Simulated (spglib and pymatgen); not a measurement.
## B3Ru7: one structure

An unreduced description of a crystal follows.

```
B3Ru7
1.0
   -3.73440     6.46818     4.70955
  -11.20321     6.46818     4.70955
    7.46881     0.00000     4.70955
B Ru
6 14
Direct
  0.74045   0.14695   0.42647
  0.18825   0.07827   0.54735
  0.48221   0.21563   0.11603
  0.87781   0.57827   0.85779
  0.17177   0.71563   0.42647
  0.61957   0.64695   0.54735
  0.14960   0.38408   0.01732
  0.39883   0.55693   0.76809
  0.14123   0.05693   0.02569
  0.52496   0.88533   0.64196
  0.40928   0.75424   0.38748
  0.41403   0.42053   0.38929
  0.36600   0.25424   0.43076
  0.35829   0.38533   0.80862
  0.51976   0.01392   0.01732
  0.73616   0.88408   0.43076
  0.50483   0.69333   0.02569
  0.03523   0.92053   0.76809
  0.12603   0.19333   0.40449
  0.47648   0.51392   0.06060
```

Q: Reduce this cell to its standard setting and name the space group.

A: Hexagonal, point group 6mm, Pearson symbol hP20; the primitive cell holds 20 atoms. Sites, in one of the equivalent choices of origin:

Space group P6₃mc (No. 186); a = 7.4688 Å, b = 7.4688 Å, c = 4.7096 Å, α = 90.00°, β = 90.00°, γ = 120.00°

```
atom  site  symmetry       x       y       z
----  ----  --------  ------  ------  ------
B       6c       .m.  0.3791  0.1896  0.3332
Ru      6c       .m.  0.1212  0.2424  0.2432
Ru      2b       3m.  0.3333  0.6667  0.0716
Ru      6c       .m.  0.5433  0.0866  0.0703
```

Structure: Materials Project mp-17535, relaxed with DFT. Analysis: spglib and pymatgen, 0.01 Å.
